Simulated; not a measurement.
## Habitual settings against a tight run: Sc₃In (P1, 4 atoms in the cell)

Self-consistent single point.

```
Sc3In
1.0
    4.53041     0.00000     0.00000
    0.00000     4.53041     0.00000
    0.00000     0.00000     4.53041
Sc In
3 1
Direct
  0.49677   0.50306   0.00708
  0.01480   0.47604   0.49874
  0.49812   0.00626   0.50457
  0.99031   0.01465   0.98961
```
Moments meant for the start (each program seeds them in its own way; μB, in the order of the atoms Sc Sc Sc In): 1.0 1.0 1.0 0.0.

Computed with PBEsol, default PAW files made with PBE (plane waves).

Base settings: basis.ecutwfc = 420 eV; kpoints.mp_grid.grid = 5 5 5; hamiltonian.xc = pbesol; hamiltonian.pseudopotentials = {kind: paw} (the program's default PAW files); magnetization.spin_polarized = true; scf.occupations.method = cold; scf.occupations.width = 0.136 eV.

Tight run (finer mesh or higher cutoff; not a proven limit): basis.ecutwfc: 420 eV → 590 eV; kpoints.mp_grid.grid: 5 5 5 → 7 7 7; scf.convergence.dr2_threshold: default (1e-07 eV) → 1e-09 eV. It gave Fermi level (on the code's own zero) 10.35 eV; pressure -2.39 GPa; largest force (vector length) 0.758 eV/Å; size of the cell's spin moment 1.32 μB.

Quick runs, as changes from the base:
- A: the base itself
- B: basis.ecutwfc: 420 eV → 250 eV; kpoints.mp_grid.grid: 5 5 5 → 3 3 3; scf.occupations.method: cold → methfessel_paxton
- C: basis.ecutwfc: 420 eV → 210 eV; kpoints.mp_grid.grid: 5 5 5 → 2 2 2; hamiltonian.xc: pbesol → lda [LDA (PW92)]

Energies are extrapolated to zero smearing width, which holds to low order in the width alone.

Dashes: energy of C, another energy zero.

† marks runs with another functional, U, potentials or spin treatment: their distance from the tight run is not a convergence error alone.

The count of work is k-points × plane waves × bands × iterations; it is no time. 

Pressures in the table are the program's without its Pulay estimate, at a fixed set of plane waves; the tight run's value above holds the estimate.

The starting cell comes from a database of computed structures (which also holds hypothetical and non-ambient phases and stackings), without a prior relaxation at this level. Its atoms were displaced at random from the sites of space group no. 221. The magnetic order is the one reached from the typed start; others were not searched systematically.

| run | energy less tight (meV/atom) | pressure less tight (GPa) | largest miss in a force vector (eV/Å) | size of the net moment less tight (μB/atom) | count of work / tight |
|---|---|---|---|---|---|
| A | 3.4 | 0.01 | 0.019 | 0.06 | 0.20 |
| B | 488.2 | -24.23 | 0.078 | -0.16 | 0.023 |
| C† | – | -104.43 | 0.048 | -0.17 | 0.013 |

Among the runs at the tight run's level, the energy misses run from 3.4 to 488.2 meV/atom.

Left out of this page: 3 runs of the series outside the window shown, repeating another row's setting, or not comparable.

Keys are those of the program.
